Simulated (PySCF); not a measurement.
Gas-phase reaction: 2 BI3 + 3 O → 3 I2 + B2O3

Method: PySCF energies plus ideal-gas RRHO corrections (1 bar). † marks an energy on the PBE0/def2-TZVP geometry and frequencies; other levels use their own. MP2 freezes the core. Open shells (unrestricted): O (multiplicity 3, electronic degeneracy 9); the rest are closed-shell singlets. Spin-orbit splitting is ignored; it lowers the true energy and changes the entropy of O. I: scalar-relativistic def2 core potential, no spin-orbit coupling. MP2 isn't extrapolated to the basis-set limit; its ΔH°(298 K) is -1359.6 kJ in def2-SVP and -1371.1 kJ in def2-TZVPP. The harmonic model lacks anharmonicity and excited electronic states, which grow with temperature; levels with a mode under 35 cm⁻¹ are left out. Soft modes under 120 cm⁻¹ make the harmonic entropy rough for BI3, B2O3.

ΔH° and ΔS° at 298 K: BLYP/def2-TZVP† -1539 kJ, -119 J/K; HF/def2-TZVP† -849 kJ, -119 J/K; MP2/def2-SVP† -1360 kJ, -119 J/K; PBE0/def2-SVP† -1372 kJ, -119 J/K; PBE0/def2-TZVP -1376 kJ, -119 J/K.

**Question.** With the heat capacities included, give log10 K (1 bar) at 600, 800, 1000, 1200, 1600 K from BLYP/def2-TZVP†, HF/def2-TZVP†, MP2/def2-SVP†, PBE0/def2-SVP†, PBE0/def2-TZVP.

**Answer.** 
```csv
T (K),BLYP/def2-TZVP†,HF/def2-TZVP†,MP2/def2-SVP†,PBE0/def2-SVP†,PBE0/def2-TZVP
600,127.5,67.5,111.9,112.9,113.3
800,93.8,48.8,82.1,82.9,83.1
1000,73.5,37.5,64.1,64.8,65.0
1200,59.9,29.9,52.1,52.7,52.9
1600,43.0,20.5,37.1,37.5,37.6
```
